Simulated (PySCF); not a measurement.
Gas-phase reaction: SnO + SO3 ⇌ SnO2 + SO2

Energies from PySCF, thermal terms from the rigid-rotor harmonic-oscillator model, ideal gas at 1 bar. † marks an energy on the PBE0/def2-TZVP geometry and frequencies. CCSD(T) freezes the core. All species are closed-shell singlets. Sn: scalar-relativistic def2 core potential, no spin-orbit coupling. SnO2: computed as isolated molecules; such fragments, hydroxides, amides, oligomers or adducts are transient or little studied in the gas. CCSD(T) isn't extrapolated to the basis-set limit. Warning, large T1 diagnostic: SO2, SnO, SnO2 (CCSD(T)/def2-SVP†, CCSD(T)/def2-TZVPP†).

CCSD(T)/def2-TZVPP† gives ΔH°(298 K) = 104 kJ.

Task: What do r2SCAN/def2-TZVP†, CCSD(T)/def2-SVP†, PBE0/def2-SVP† give?

Result: r2SCAN/def2-TZVP†: 118 kJ; CCSD(T)/def2-SVP†: 77 kJ; PBE0/def2-SVP†: 107 kJ. For scale, ΔH°(298 K) is 104 kJ at this level, 121 kJ at ωB97M-V/def2-TZVP†, and runs from 76 to 164 kJ over the 18 levels computed.
